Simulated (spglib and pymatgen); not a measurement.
# Nd$_{3}$AlFeS$_{7}$ structure problem

Input:

```
Nd3AlFeS7
1.0
    9.81537     0.00000     0.00000
   -4.90769     8.50036     0.00000
    0.00000     0.00000     6.24414
Nd Al Fe S
6 2 2 14
Direct
  0.84630   0.21969   0.77679
  0.62661   0.84630   0.27679
  0.78031   0.62661   0.77679
  0.15370   0.78031   0.27679
  0.37339   0.15370   0.77679
  0.21969   0.37339   0.27679
  0.66667   0.33333   0.35051
  0.33333   0.66667   0.85051
  0.00000   0.00000   0.93366
  0.00000   0.00000   0.43366
  0.91176   0.12216   0.18110
  0.78960   0.91176   0.68110
  0.87784   0.78960   0.18110
  0.08824   0.87784   0.68110
  0.21040   0.08824   0.18110
  0.12216   0.21040   0.68110
  0.56994   0.09112   0.49544
  0.47882   0.56994   0.99544
  0.90888   0.47882   0.49544
  0.43006   0.90888   0.99544
  0.52118   0.43006   0.49544
  0.09112   0.52118   0.99544
  0.66667   0.33333   0.99176
  0.33333   0.66667   0.49176
```

**Question.** Find the space group, the conventional cell and the occupied Wyckoff positions.

**Answer.** Hexagonal, point group 6, Pearson symbol hP24; the primitive cell holds 24 atoms. Sites, in one of the equivalent choices of origin:

Space group P6₃ (No. 173); a = 9.815 Å, b = 9.815 Å, c = 6.244 Å, α = 90.00°, β = 90.00°, γ = 120.00°

```json
[
 {"atom": "Nd", "site": "6c", "symmetry": "1", "x": "0.2197", "y": "0.3734", "z": "0.2768"},
 {"atom": "Al", "site": "2b", "symmetry": "3..", "x": "0.6667", "y": "0.3333", "z": "0.3505"},
 {"atom": "Fe", "site": "2a", "symmetry": "3..", "x": "0.0000", "y": "0.0000", "z": "0.4337"},
 {"atom": "S", "site": "6c", "symmetry": "1", "x": "0.2104", "y": "0.0882", "z": "0.1811"},
 {"atom": "S", "site": "6c", "symmetry": "1", "x": "0.5699", "y": "0.0911", "z": "0.4954"},
 {"atom": "S", "site": "2b", "symmetry": "3..", "x": "0.3333", "y": "0.6667", "z": "0.4918"}
]
```

Coordinates from mp-1190721 of the Materials Project (computed, not measured). By spglib and pymatgen, symprec 0.01 Å.
